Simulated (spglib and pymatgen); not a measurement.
```cif
data_Cl2In8S10Tl2
_chemical_formula_sum 'Tl2 In8 S10 Cl2'
_space_group_name_H-M_alt 'P21/m'
_space_group_IT_number 11
_space_group_name_Hall '-P 2yb'
_cell_length_a 9.11432
_cell_length_b 3.99490
_cell_length_c 15.22989
_cell_angle_alpha 90.000
_cell_angle_beta 93.388
_cell_angle_gamma 90.000
loop_
_atom_site_label
_atom_site_type_symbol
_atom_site_symmetry_multiplicity
_atom_site_Wyckoff_symbol
_atom_site_fract_x
_atom_site_fract_y
_atom_site_fract_z
_atom_site_occupancy
Tl1 Tl 2 e 0.39280 0.75000 0.34350 1
In1 In 2 e 0.23650 0.25000 0.79380 1
In2 In 2 e 0.13130 0.75000 0.56290 1
In3 In 2 e 0.34120 0.25000 0.05330 1
In4 In 2 e 0.04690 0.75000 0.14550 1
S1 S 2 e 0.53230 0.75000 0.10010 1
S2 S 2 e 0.83160 0.25000 0.00060 1
S3 S 2 e 0.03340 0.75000 0.39980 1
S4 S 2 e 0.20680 0.25000 0.20190 1
S5 S 2 e 0.68830 0.25000 0.30090 1
Cl1 Cl 2 e 0.32660 0.25000 0.50390 1
```

Question: Which lines does a powder of this crystal give with Fe Kα radiation (λ = 1.93735 Å)?

Answer: Simulated powder pattern, Fe Kα, λ = 1.93735 Å (kinematic, ideal powder, no thermal factors, no anomalous dispersion; the 30 strongest lines at most, above 1 %, up to 2θ = 90°):

```
2θ (°)  I/Imax (%)             hkl
------  ----------  --------------
24.62           21        (-1 0 3)
25.26           21        (-2 0 1)
25.91          100           (103)
27.96           40        (-2 0 2)
29.04           65           (011)
29.49           19           (202)
31.37           32        (-1 0 4)
31.44           25        (-1 1 1)
31.79           50           (111)
32.75           29           (104)
33.85           40        (-1 1 2)
34.51           55           (112)
37.57           30        (-3 0 1)
37.60           43        (-2 0 4)
37.68           25        (-1 1 3)
38.70           27           (211)
39.97           25           (105)
40.03           42        (-2 1 2)
41.16           49           (212)
43.26           61        (-2 1 3)
43.66           20           (114)
47.20           68           (015)
47.28           53           (310)
50.49           27  (312)+(-2 0 6)
51.90           22        (-3 0 5)
53.70           18           (402)
53.79           18        (-1 0 7)
58.02           53           (020)
58.05           21           (314)
60.00           24        (-4 1 2)
```

The structure is the DFT-relaxed one (GGA, GGA+U or r2SCAN) of Materials Project entry mp-1208155. By spglib and pymatgen, symprec 0.01 Å.
